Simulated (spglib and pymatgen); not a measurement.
**Hf6Al16Rh7 structure problem**

An unreduced description of a crystal follows.

```
Hf6Al16Rh7
1.0
    6.10236    -6.10236     0.00000
    6.10236     0.00000    -6.10236
    6.10236     0.00000     6.10236
Al Hf Rh
16 6 7
Cartesian
 12.75973  -4.31144  -2.41086
  7.19169  -3.77712  -1.87654
 10.10667  -0.86214  -1.87654
 10.10667  -3.77712  -1.87654
 10.64099  -4.31144   3.69150
  7.19169  -0.86214  -1.87654
 10.64099  -4.31144  -4.52960
  4.53863  -0.32782  -2.41086
  7.19169  -0.86214   1.03844
 10.10667  -3.77712   1.03844
 12.75973  -4.31144   1.57276
 10.10667  -0.86214   1.03844
  4.53863  -0.32782   1.57276
  6.65737  -0.32782   3.69150
  6.65737  -0.32782  -4.52960
  7.19169  -3.77712   1.03844
  8.64918  -2.31963   3.41201
 12.48024  -2.31963  -0.41905
  2.54682  -0.04833  -0.41905
  4.81812  -2.31963  -0.41905
  8.64918  -2.31963  -4.25011
 14.75154  -4.59093  -0.41905
  8.64918  -2.31963  -0.41905
 14.75154  -5.37081   2.63213
 11.70036  -5.37081   5.68331
  5.59800  -2.31963   2.63213
 11.70036  -2.31963   2.63213
 11.70036  -5.37081  -0.41905
  8.64918  -5.37081   2.63213
```

What is the symmetry of this crystal? Give space group, standard cell and sites.

Cubic, point group m-3m, Pearson symbol cF116; the primitive cell holds 29 atoms. Sites, in one of the equivalent choices of origin:

Space group Fm-3m (No. 225); a = b = c = 12.2047 Å, α = β = γ = 90.00°

```csv
atom,site,symmetry,x,y,z
Hf,24e,4m.m,0.0000,0.0000,0.3139
Al,32f,.3m,0.3368,0.3368,0.3368
Al,32f,.3m,0.1194,0.1194,0.1194
Rh,4a,m-3m,0.0000,0.0000,0.0000
Rh,24d,m.mm,0.0000,0.2500,0.2500
```

The structure is the DFT-relaxed one (GGA, GGA+U or r2SCAN) of Materials Project entry mp-983480. Worked out with spglib and pymatgen to 0.01 Å.
